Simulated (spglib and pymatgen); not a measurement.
Space group R3, hexagonal axes (No. 146); a = b = 7.3347 Å, c = 19.9466 Å, α = β = 90.00°, γ = 120.00°

```csv
atom,site,symmetry,x,y,z
Na,3a,3.,0.0000,0.0000,0.3147
Na,3a,3.,0.0000,0.0000,0.5088
Na,3a,3.,0.0000,0.0000,0.8084
Gd,3a,3.,0.0000,0.0000,0.0021
Br,9b,1,0.0287,0.3395,0.0775
Br,9b,1,0.6650,0.0299,0.2462
```

Task: Which reflections appear in the electron diffraction pattern down [1 -1 0]?

Result: one of each Friedel pair, out to 0.66 1/Å (kinematic intensities, thin crystal, no double diffraction; above 0.5 % of the strongest):

```json
[
 {"hkl": "003", "g (1/Å)": "0.150", "d (Å)": "6.649", "I (%)": "9.5"},
 {"hkl": "006", "g (1/Å)": "0.301", "d (Å)": "3.324", "I (%)": "32"},
 {"hkl": "113", "g (1/Å)": "0.311", "d (Å)": "3.211", "I (%)": "38"},
 {"hkl": "1 1 -3", "g (1/Å)": "0.311", "d (Å)": "3.211", "I (%)": "100"},
 {"hkl": "116", "g (1/Å)": "0.406", "d (Å)": "2.463", "I (%)": "48"},
 {"hkl": "1 1 -6", "g (1/Å)": "0.406", "d (Å)": "2.463", "I (%)": "56"},
 {"hkl": "009", "g (1/Å)": "0.451", "d (Å)": "2.216", "I (%)": "1.7"},
 {"hkl": "119", "g (1/Å)": "0.527", "d (Å)": "1.897", "I (%)": "49"},
 {"hkl": "1 1 -9", "g (1/Å)": "0.527", "d (Å)": "1.897", "I (%)": "15"},
 {"hkl": "223", "g (1/Å)": "0.566", "d (Å)": "1.768", "I (%)": "33"},
 {"hkl": "2 2 -3", "g (1/Å)": "0.566", "d (Å)": "1.768", "I (%)": "11"},
 {"hkl": "0 0 12", "g (1/Å)": "0.602", "d (Å)": "1.662", "I (%)": "53"},
 {"hkl": "226", "g (1/Å)": "0.623", "d (Å)": "1.606", "I (%)": "23"},
 {"hkl": "2 2 -6", "g (1/Å)": "0.623", "d (Å)": "1.606", "I (%)": "20"},
 {"hkl": "1 1 -12", "g (1/Å)": "0.661", "d (Å)": "1.514", "I (%)": "1.6"}
]
```

Structure: Materials Project mp-1173681, relaxed with DFT. Analysis: spglib and pymatgen, 0.01 Å.
